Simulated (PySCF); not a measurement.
Gas-phase reaction: 2 Si₂O₂ + 2 NO₂ → 4 SiO₂ + N₂

Computed with PySCF (xtb for GFN2) and rigid-rotor harmonic-oscillator thermochemistry at 1 bar. † marks an energy on the PBE0/def2-TZVP geometry and frequencies; other levels use their own. Open shells (unrestricted): NO₂ (multiplicity 2); the rest are closed-shell singlets. GFN2 has no spin-polarisation term. Si₂O₂: computed as isolated molecules; such fragments, hydroxides, amides, oligomers or adducts are transient or little studied in the gas. The harmonic model lacks anharmonicity and excited electronic states, which grow with temperature; levels with a mode under 35 cm⁻¹ are left out.

ΔH° and ΔS° at 298 K: BLYP/def2-TZVP† -335 kJ, 96 J/K; GFN2-xTB -1337 kJ, 77 J/K; HF/def2-TZVP† -233 kJ, 96 J/K; M06-2X/def2-TZVP† -254 kJ, 96 J/K.

Question: With the heat capacities included, give log10 K (1 bar) at 800, 1000, 1400, 1600, 2000 K from BLYP/def2-TZVP†, GFN2-xTB, HF/def2-TZVP†, M06-2X/def2-TZVP†.

Answer: 
```tsv
T (K)	BLYP/def2-TZVP†	GFN2-xTB	HF/def2-TZVP†	M06-2X/def2-TZVP†
800	27.1	91.3	20.5	21.8
1000	22.8	73.8	17.5	18.6
1400	17.9	53.8	14.1	14.9
1600	16.4	47.5	13.0	13.7
2000	14.2	38.8	11.6	12.1
```
